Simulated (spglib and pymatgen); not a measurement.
Space group C2/m (No. 12); a = 12.446 Å, b = 5.488 Å, c = 11.351 Å, α = γ = 90.00°, β = 111.70°

```
atom  site  symmetry       x       y       z
----  ----  --------  ------  ------  ------
K       4i         m  0.1004  0.0000  0.3914
K       4i         m  0.2546  0.5000  0.1665
K       2a       2/m  0.0000  0.0000  0.0000
Sb      4i         m  0.4557  0.0000  0.1766
Sb      4i         m  0.3949  0.0000  0.3917
```

Problem. Which reflections appear in the electron diffraction pattern down [101]?

Solution. one of each Friedel pair, out to 0.63 1/Å (kinematic intensities, thin crystal, no double diffraction; above 0.5 % of the strongest):

| hkl | g (1/Å) | d (Å) | I (%) |
|---|---|---|---|
| 1 1 -1 | 0.209 | 4.788 | 3.6 |
| 1 -1 -1 | 0.209 | 4.788 | 3.6 |
| 3 1 -3 | 0.356 | 2.808 | 45 |
| 3 -1 -3 | 0.356 | 2.808 | 45 |
| 020 | 0.364 | 2.744 | 100 |
| 4 0 -4 | 0.408 | 2.451 | 29 |
| 5 1 -5 | 0.542 | 1.846 | 0.9 |
| 5 -1 -5 | 0.542 | 1.846 | 0.9 |
| 4 2 -4 | 0.547 | 1.828 | 17 |
| 4 -2 -4 | 0.547 | 1.828 | 17 |
| 1 3 -1 | 0.556 | 1.798 | 1.1 |
| 1 -3 -1 | 0.556 | 1.798 | 1.1 |
| 3 3 -3 | 0.627 | 1.596 | 16 |
| 3 -3 -3 | 0.627 | 1.596 | 16 |

Structure: Materials Project mp-30021, relaxed with DFT. (spglib and pymatgen; tolerance 0.01 Å.)
